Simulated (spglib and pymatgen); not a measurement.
SbIrS: a form to analyse

```
CELL_PARAMETERS angstrom
      6.07435     0.00000     0.00000
      0.00000     6.07435     0.00000
      0.00000     0.00000     6.07435
ATOMIC_POSITIONS crystal
  Sb 0.37785 0.37785 0.37785
  Sb 0.12215 0.62215 0.87785
  Sb 0.87785 0.12215 0.62215
  Sb 0.62215 0.87785 0.12215
  Ir 0.98825 0.51175 0.48825
  Ir 0.51175 0.48825 0.98825
  Ir 0.48825 0.98825 0.51175
  Ir 0.01175 0.01175 0.01175
  S  0.38344 0.11656 0.88344
  S  0.11656 0.88344 0.38344
  S  0.88344 0.38344 0.11656
  S  0.61656 0.61656 0.61656
```

**Question.** Write the same structure as an XYZ file.

**Answer.** 
```xyz
12
Lattice="6.0743 0.0000 0.0000 0.0000 6.0743 0.0000 0.0000 0.0000 6.0743" Properties=species:S:1:pos:R:3 pbc="T T T"
Sb     2.2952     2.2952     2.2952
Sb     0.7420     3.7792     5.3324
Sb     5.3324     0.7420     3.7792
Sb     3.7792     5.3324     0.7420
Ir     6.0030     3.1085     2.9658
Ir     3.1085     2.9658     6.0030
Ir     2.9658     6.0030     3.1085
Ir     0.0714     0.0714     0.0714
S      2.3291     0.7080     5.3663
S      0.7080     5.3663     2.3291
S      5.3663     2.3291     0.7080
S      3.7452     3.7452     3.7452
```

Structure: Materials Project mp-8630, relaxed with DFT. Worked out with spglib and pymatgen to 0.01 Å.
